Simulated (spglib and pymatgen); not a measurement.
A powder of Rb(PRu)$_{2}$ is tetragonal.

Simulated powder pattern, Cu Kα, λ = 1.54184 Å (kinematic, ideal powder, no thermal factors, no anomalous dispersion; the 18 strongest lines at most, above 1 %, up to 2θ = 90°):

```json
[
 {"2θ (°)": "13.40", "I/Imax (%)": "85"},
 {"2θ (°)": "23.06", "I/Imax (%)": "12"},
 {"2θ (°)": "27.00", "I/Imax (%)": "47"},
 {"2θ (°)": "30.05", "I/Imax (%)": "46"},
 {"2θ (°)": "34.26", "I/Imax (%)": "100"},
 {"2θ (°)": "41.86", "I/Imax (%)": "18"},
 {"2θ (°)": "44.97", "I/Imax (%)": "41"},
 {"2θ (°)": "47.14", "I/Imax (%)": "13"},
 {"2θ (°)": "52.51", "I/Imax (%)": "51"},
 {"2θ (°)": "53.24", "I/Imax (%)": "27"},
 {"2θ (°)": "55.04", "I/Imax (%)": "15"},
 {"2θ (°)": "55.65", "I/Imax (%)": "6.0"},
 {"2θ (°)": "65.48", "I/Imax (%)": "13"},
 {"2θ (°)": "72.18", "I/Imax (%)": "11"},
 {"2θ (°)": "74.24", "I/Imax (%)": "9.9"},
 {"2θ (°)": "76.03", "I/Imax (%)": "19"},
 {"2θ (°)": "80.05", "I/Imax (%)": "8.1"},
 {"2θ (°)": "88.65", "I/Imax (%)": "24"}
]
```

**Question.** Index the lines and give the lattice centring and cell parameters.

**Answer.** Centring I, a = b = 4.0316 Å, c = 13.2118 Å, α = β = γ = 90.00°. Lines: 13.40° (002), 23.06° (101), 27.00° (004), 30.05° (103), 34.26° (112), 41.86° (114), 44.97° (200), 47.14° (202), 52.51° (116), 53.24° (204), 55.04° (213), 55.65° (008), 65.48° (220), 72.18° (224), 74.24° (208), 76.03° (312), 80.05° (1 1 10), 88.65° (316). The structure behind the pattern has space group I4/mmm (No. 139); the lines alone need not fix it.

The structure is the DFT-relaxed one (GGA, GGA+U or r2SCAN) of Materials Project entry mp-1206858. (spglib and pymatgen; tolerance 0.01 Å.)
